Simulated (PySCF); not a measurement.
Gas-phase reaction: 2 CN + 2 C3H8 = 2 CH3NH2 + C6H6

Method: PySCF energies plus ideal-gas RRHO corrections (1 bar). † marks an energy on the PBE0/def2-TZVP geometry and frequencies; other levels use their own. Open shells (unrestricted): CN (multiplicity 2); the rest are closed-shell singlets.

| level | ΔH°(298 K), kJ |
|---|---|
| BLYP/def2-TZVP† | (withheld) |
| M06-2X/def2-TZVP† | -669 |
| PBE/def2-SVP | (withheld) |
| PBE/def2-TZVP† | -663 |
| LDA/def2-TZVP† | -806 |
| ωB97X-V/def2-TZVP† | (withheld) |

Problem. Some entries are withheld; supply them.

Solution. 
- BLYP/def2-TZVP†, ΔH°(298 K), kJ: -602
- PBE/def2-SVP, ΔH°(298 K), kJ: -675
- ωB97X-V/def2-TZVP†, ΔH°(298 K), kJ: -680
